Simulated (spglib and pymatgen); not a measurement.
```yaml
crystal:
  lattice:
    - [0.00000, 4.27240, 4.27240]
    - [4.27240, 0.00000, 4.27240]
    - [4.27240, 4.27240, 0.00000]
  atoms:
    - { symbol: Ba, position: [0.75000, 0.75000, 0.75000] }
    - { symbol: Ba, position: [0.25000, 0.25000, 0.25000] }
    - { symbol: Tb, position: [0.00000, 0.00000, 0.00000] }
    - { symbol: Sb, position: [0.50000, 0.50000, 0.50000] }
    - { symbol: O, position: [0.73623, 0.26377, 0.73623] }
    - { symbol: O, position: [0.26377, 0.73623, 0.26377] }
    - { symbol: O, position: [0.73623, 0.26377, 0.26377] }
    - { symbol: O, position: [0.26377, 0.73623, 0.73623] }
    - { symbol: O, position: [0.73623, 0.73623, 0.26377] }
    - { symbol: O, position: [0.26377, 0.26377, 0.73623] }
```

### Question
Give it as an XYZ file.

### Answer

```xyz
10
Lattice="0.0000 4.2724 4.2724 4.2724 0.0000 4.2724 4.2724 4.2724 0.0000" Properties=species:S:1:pos:R:3 pbc="T T T"
Ba     6.4086     6.4086     6.4086
Ba     2.1362     2.1362     2.1362
Tb     0.0000     0.0000     0.0000
Sb     4.2724     4.2724     4.2724
O      4.2724     6.2909     4.2724
O      4.2724     2.2539     4.2724
O      2.2539     4.2724     4.2724
O      6.2909     4.2724     4.2724
O      4.2724     4.2724     6.2909
O      4.2724     4.2724     2.2539
```

Structure: Materials Project mp-6265, relaxed with DFT. (spglib and pymatgen; tolerance 0.01 Å.)
